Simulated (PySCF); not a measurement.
Series GeXY, Y = methyl, computed as singlets and as triplets. All species are isolated molecules in the gas phase. One relaxed conformer stands for each flexible species; it need not be the lowest. Strings in code marks are SMILES.

Quantity: adiabatic spin-state energy, in kcal/mol.

A: `[BH2][Ge][CH3]`: multiplicity 3 minus multiplicity 1
B: `[CH3][Ge][NH2]`: multiplicity 3 minus multiplicity 1
C: `[CH3][Ge][SiH3]`: multiplicity 3 minus multiplicity 1
D: `[CH3][GeH]`: multiplicity 3 minus multiplicity 1
E: `[C-]#[N+][Ge][CH3]`: multiplicity 3 minus multiplicity 1
F: `[CH3][Ge][F]`: multiplicity 3 minus multiplicity 1

### Question
Rank these by adiabatic spin-state energy (lowest first), as B3LYP-D3(BJ)/def2-TZVP (PySCF) gives it.

### Answer
A (9.72 kcal/mol), C (19.9 kcal/mol), D (28.5 kcal/mol), E (41.7 kcal/mol), B (46.0 kcal/mol), F (47.9 kcal/mol)
